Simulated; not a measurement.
A user runs the unnamed code on a (100) slab of Fe (cut from a parent of space group no. 229; 6 atoms in the cell) and asks whether the run is sound. The aim is a self-consistent single point with DFT, PBE, plane waves, default PAW files.

Cell that was meant: a = 2.9120 Å, b = 2.9120 Å, c = 17.1576 Å, α = 90.00°, β = 90.00°, γ = 90.00°.

Part of the input:

Input for the unnamed code:
```yaml
    - [0.000000, 2.911998, 0.000000]
    - [0.000000, 0.000000, 17.157600]
  atoms:
    - { symbol: Fe, position: [0.000000, 0.000000, 6.431492], spin: 4.0 }
    - { symbol: Fe, position: [1.455999, 1.455999, 4.999999], spin: 4.0 }
    - { symbol: Fe, position: [0.000000, 0.000000, 9.294495], spin: 4.0 }
    - { symbol: Fe, position: [1.455999, 1.455999, 7.863002], spin: 4.0 }
    - { symbol: Fe, position: [0.000000, 0.000000, 12.157601], spin: 4.0 }
    - { symbol: Fe, position: [1.455999, 1.455999, 10.726108], spin: 4.0 }
basis:
  ecutwfc: 420.0
kpoints:
```

Log, with long lists cut:

```
WARN dft: RAYON_NUM_THREADS=1 ignored (pool sized by the plan → 1); use --threads N
Pseudopotentials: kind: paw
   [... lines left out ...]
Symmetry: 2 space group operations
Space group: Cm (ITA 8), of the structure as read, at distance tolerance 5.3e-5 Å
Magnetic group: BNS 8.32 (UNI 39), of the structure as read, at distance tolerance 5.3e-5 Å
k-points: 16 of 49 (time reversal used)
Initial density: superposition of atomic densities (chi_scale 0.1, normalization cell)
Starting moments: Σ|m| = 24 μB on 6 of 6 sites
Initial wavefunctions: pseudopotential atomic-orbital guess
Eigensolver: davidson
Functional: x = pbe(κ = 0.804, μ = 0.2195149727645171), c = pbe(β = 0.06672455060314922)
SCF iter   1: F=—  HF=-26870.538672 eV  |F-HF|=—  |Δ(HF+E_count)|=         —  Δρ=4.56e-2 (↑3.55e-2 ↓4.56e-2)  dr2=7.25e0  dr2_m=1.99e0  M=19.449 μB ∫|m|=19.814 μB  β_m=0.30  ethr=3.10e-3  ⟨swp⟩=6.3  Hψ=8311  notcnv=0  defer=44
Mixer restart at iter 1: flushing history
all-band conjugate gradients solve this SCF's bands
preconditioner: auto → Kerker (q_TF=auto, 2.546 Å⁻¹)
   [... lines left out ...]
SCF iter  31: F=—  HF=-26872.449797 eV  |F-HF|=—  |Δ(HF+E_count)|=   5.18e-9  S|Δr|=    0.00e0  Δρ=6.27e-6 (↑1.60e-6 ↓6.27e-6)  dr2=1.65e-7  dr2_m=1.03e-8  M=18.174 μB ∫|m|=18.993 μB  β_m=0.37  ethr=1.04e-10  ⟨swp⟩=3.0  Hψ=5289  notcnv=0
SCF iter  32: F=-26872.449797 eV  HF=-26872.449797 eV  |F-HF|=6.18e-8  |Δ(HF+E_count)|=   1.94e-9  S|Δr|=    0.00e0  Δρ=3.46e-6 (↑1.37e-6 ↓3.46e-6)  dr2=7.37e-8  dr2_m=2.71e-9  M=18.174 μB ∫|m|=18.993 μB  ethr=1.04e-10  ⟨swp⟩=2.0  Hψ=5745  notcnv=0
SCF 1 converged in 32 iterations: F = -26872.449797 eV  dr2 = 7.37e-8
Stability not checked (fill_not_monotonic)
Magnetization: 18.1741 μB (57.0871 up, 38.9129 down)
Absolute magnetization: 18.9930 μB (∫|ρ↑−ρ↓|, with the PAW one-centre terms)
Spin contamination: 0.4682 ħ² per cell (⟨S²⟩ above its minimum at these occupations)
Per-site moments (μB) at R_I (Å): [(2.9912746140789714, 0.9695976374700063), (2.9983497022779866, 0.9695976374700005), (2.906645607201036, 0.9688686539399988), (2.906574517100336, 0.9688686539399987), (2.997390069781415, 0.9688686539399988), [...]
   [... lines left out ...]
Free energy (F): -26872.449797 eV
Fermi energy:    6.997407 eV
   [... lines left out ...]
  atom   6  Fe     0.00293630     0.00293630     0.16613105
--- Stress (GPa, compression-positive) ---
      -18.997784       0.002325       0.058741
        0.002325     -18.997784       0.058741
        0.058734       0.058734      -5.037011
  P = ⅓ Tr σ = -14.3442 GPa (-143.442 kbar)
  The stress holds the Pulay correction. Without it, at fixed plane waves, as pw.x and ABINIT print it: P = -14.3850 GPa
```

**Question.** Is this run sound? If not, what is wrong?

**Answer.** The run is not sound. The fault is fractional and Cartesian coordinates mixed up. Numbers meant as fractions of the cell vectors were read as lengths, or the reverse, so the atoms sit in the wrong places. To fix it, make label and numbers agree, by changing either. The run converged in 32 iterations without an error; against the sound input the free energy rises by 1.28 eV/atom, the largest force goes from 0.565 to 1.342 eV/Å and the size of the net moment goes from 2.77 to 3.03 μB/atom.

The sound input it was made from differs as follows (other fixes are possible):
```diff
-    - { symbol: Fe, position: [0.000000, 0.000000, 6.431492], spin: 4.0 }
-    - { symbol: Fe, position: [1.455999, 1.455999, 4.999999], spin: 4.0 }
-    - { symbol: Fe, position: [0.000000, 0.000000, 9.294495], spin: 4.0 }
-    - { symbol: Fe, position: [1.455999, 1.455999, 7.863002], spin: 4.0 }
-    - { symbol: Fe, position: [0.000000, 0.000000, 12.157601], spin: 4.0 }
-    - { symbol: Fe, position: [1.455999, 1.455999, 10.726108], spin: 4.0 }
+    - { symbol: Fe, position: [0.000000, 0.000000, 0.374848], spin: 4.0 }
+    - { symbol: Fe, position: [0.500000, 0.500000, 0.291416], spin: 4.0 }
+    - { symbol: Fe, position: [0.000000, 0.000000, 0.541713], spin: 4.0 }
+    - { symbol: Fe, position: [0.500000, 0.500000, 0.458281], spin: 4.0 }
+    - { symbol: Fe, position: [0.000000, 0.000000, 0.708584], spin: 4.0 }
+    - { symbol: Fe, position: [0.500000, 0.500000, 0.625152], spin: 4.0 }
```

With that input, the run converged in 18 iterations: free energy E − TS (on the zero of these files) -26880.1101 eV; Fermi level (on the code's own zero) 6.90 eV; pressure averaged over the cell with its vacuum -4.41 GPa; largest force (vector length) 0.565 eV/Å; size of the cell's spin moment 16.60 μB (DFT, PBE, plane waves, default PAW files).

On the sound input: the starting cell comes from a database of computed structures (which also holds hypothetical and non-ambient phases and stackings), without a prior relaxation at this level. The slab is cut from that crystal, and its faces are unrelaxed. Its lattice was rescaled in the plane by a random factor within 2.5 % of one. The magnetic order is the one reached from the typed start; others were not searched systematically.

These are the values that this program gave, and no reference: magnetic slabs can end in a higher state.
